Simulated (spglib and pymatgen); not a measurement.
**Pr₅Ge₃C in P6₃/mcm**

Space group P6₃/mcm (No. 193); a = 8.9175 Å, b = 8.9175 Å, c = 6.8576 Å, α = 90.00°, β = 90.00°, γ = 120.00°

| atom | site | symmetry | x | y | z |
|---|---|---|---|---|---|
| Pr | 4d | 3.2 | 0.3333 | 0.6667 | 0.0000 |
| Pr | 6g | m2m | 0.2223 | 0.2223 | 0.2500 |
| Ge | 6g | m2m | 0.5903 | 0.5903 | 0.2500 |
| C | 2b | -3.m | 0.0000 | 0.0000 | 0.0000 |

### Question
Describe the stacking of atomic layers parallel to (001) and the surface mesh of an ideal cut.

### Answer
Surface mesh 8.918 Å × 8.918 Å, angle 120.0°, area 68.87 Å². The stacking repeats (up to a lateral shift) every 6.858 Å. Layers (atoms within 0.1 Å grouped), per mesh:

```tsv
layer	height (Å)	atoms	gap to next (Å)
1	0.00	C Pr2	1.71
2	1.71	Ge3 Pr3	1.71
3	3.43	C Pr2	1.71
4	5.14	Ge3 Pr3	1.71
```

The structure is the DFT-relaxed one (GGA, GGA+U or r2SCAN) of Materials Project entry mp-1105708. Worked out with spglib and pymatgen to 0.01 Å.
